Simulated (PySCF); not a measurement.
Gas-phase reaction: 2 H2S + C2H3 (vinyl) = (CH3)2S + SH

Computed with PySCF (xtb for GFN2) and rigid-rotor harmonic-oscillator thermochemistry at 1 bar. † marks an energy on the PBE0/def2-TZVP geometry and frequencies; other levels use their own. 6-31G* has spherical d functions here. Open shells (unrestricted): C2H3 (vinyl) (multiplicity 2), SH (multiplicity 2); the rest are closed-shell singlets. GFN2 has no spin-polarisation term. Spin-orbit splitting is ignored; it lowers the true energy and changes the entropy of SH. B3LYP is the form with VWN-RPA correlation.

| level | ΔH°(298 K), kJ |
|---|---|
| B3LYP/6-31G* | [?] |
| B3LYP/def2-TZVP† | [?] |
| GFN2-xTB | -224 |
| PBE/def2-TZVP† | [?] |
| PBE0/def2-QZVP† | -159 |
| ωB97M-V/def2-TZVP† | -156 |
| ωB97X-V/def2-TZVP† | -167 |

Q: Some entries are withheld; supply them.

A: 
- B3LYP/6-31G*, ΔH°(298 K), kJ: -182
- B3LYP/def2-TZVP†, ΔH°(298 K), kJ: -138
- PBE/def2-TZVP†, ΔH°(298 K), kJ: -148
